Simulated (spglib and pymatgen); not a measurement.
**Sm3SbO3 structure problem**

This cell was written in a non-standard basis with a shifted origin.

```yaml
crystal:
  lattice:
    - [-12.52928, -1.98554, 10.60480]
    - [0.00000, 3.97109, 0.00000]
    - [-6.75576, 1.98554, 0.00000]
  atoms:
    - { symbol: O, position: [0.88767, 0.05152, 0.89343] }
    - { symbol: O, position: [0.49494, 0.41247, 0.77880] }
    - { symbol: O, position: [0.28536, 0.47649, 0.44118] }
    - { symbol: O, position: [0.31004, 0.82541, 0.76802] }
    - { symbol: O, position: [0.10046, 0.88943, 0.43040] }
    - { symbol: O, position: [0.70773, 0.25038, 0.31577] }
    - { symbol: Sb, position: [0.61825, 0.85229, 0.02247] }
    - { symbol: Sb, position: [0.97715, 0.44961, 0.18673] }
    - { symbol: Sm, position: [0.50520, 0.01502, 0.58396] }
    - { symbol: Sm, position: [0.85528, 0.58872, 0.78664] }
    - { symbol: Sm, position: [0.39884, 0.12406, 0.25952] }
    - { symbol: Sm, position: [0.19656, 0.17784, 0.94968] }
    - { symbol: Sm, position: [0.09020, 0.28688, 0.62524] }
    - { symbol: Sm, position: [0.74012, 0.71318, 0.42256] }
```

### Question
What is the symmetry of this crystal? Give space group, standard cell and sites.

### Answer
Monoclinic, point group 2/m, Pearson symbol mS28; the primitive cell holds 14 atoms. Sites, in one of the equivalent choices of origin:

Space group C2/m (No. 12); a = 13.512 Å, b = 3.971 Å, c = 12.075 Å, α = γ = 90.00°, β = 118.56°

```
atom  site  symmetry       x       y       z
----  ----  --------  ------  ------  ------
Sm      4i         m  0.3720  0.5000  0.1011
Sm      4i         m  0.1566  0.5000  0.2075
Sm      4i         m  0.1198  0.0000  0.4424
Sb      4i         m  0.3808  0.0000  0.3206
O       4i         m  0.1621  0.5000  0.0123
O       4i         m  0.0643  0.0000  0.1972
O       4i         m  0.3106  0.0000  0.5900
```

Structure: Materials Project mp-983597, relaxed with DFT. Analysis: spglib and pymatgen, 0.01 Å.
